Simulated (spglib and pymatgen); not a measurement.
The cell below is in an arbitrary setting: basis, origin, orientation and order of atoms are not standard.

```
Gd2Zn17
1.0
   -7.83611     4.20287    -0.15984
   -1.53785     6.53182    -0.27562
    5.26577     9.54964    -7.05291
Gd Zn
2 17
Direct
  0.41402   0.18767   0.50287
  0.41402   0.18767   0.17547
  0.91402   0.68767   0.83917
  0.70787   0.18767   0.83917
  0.92532   0.16507   0.00047
  0.70787   0.30612   0.13302
  0.41402   0.18767   0.73997
  0.82632   0.06922   0.54532
  0.00172   0.30612   0.13302
  0.41402   0.68767   0.83917
  0.41402   0.69897   0.48917
  0.91402   0.18767   0.33917
  0.12017   0.18767   0.83917
  0.90272   0.69897   0.48917
  0.41402   0.67637   0.18917
  0.12017   0.06922   0.54532
  0.90272   0.21027   0.67787
  0.41402   0.18767   0.93837
  0.92532   0.67637   0.18917
```

Q: Determine the space group and list the independent atoms.

A: Trigonal, point group -3m, Pearson symbol hR19; the primitive cell holds 19 atoms. Sites, in one of the equivalent choices of origin:

Space group R-3m, hexagonal axes (No. 166); a = 8.8935 Å, b = 8.8935 Å, c = 12.9872 Å, α = 90.00°, β = 90.00°, γ = 120.00°

```json
[
 {"atom": "Gd", "site": "6c", "symmetry": "3m", "x": "0.0000", "y": "0.0000", "z": "0.3363"},
 {"atom": "Zn", "site": "18h", "symmetry": ".m", "x": "0.0075", "y": "0.5038", "z": "0.1538"},
 {"atom": "Zn", "site": "18f", "symmetry": ".2", "x": "0.0000", "y": "0.2938", "z": "0.0000"},
 {"atom": "Zn", "site": "9d", "symmetry": ".2/m", "x": "0.5000", "y": "0.5000", "z": "0.5000"},
 {"atom": "Zn", "site": "6c", "symmetry": "3m", "x": "0.0000", "y": "0.0000", "z": "0.0992"}
]
```

The structure is the DFT-relaxed one (GGA, GGA+U or r2SCAN) of Materials Project entry mp-542437. Worked out with spglib and pymatgen to 0.01 Å.
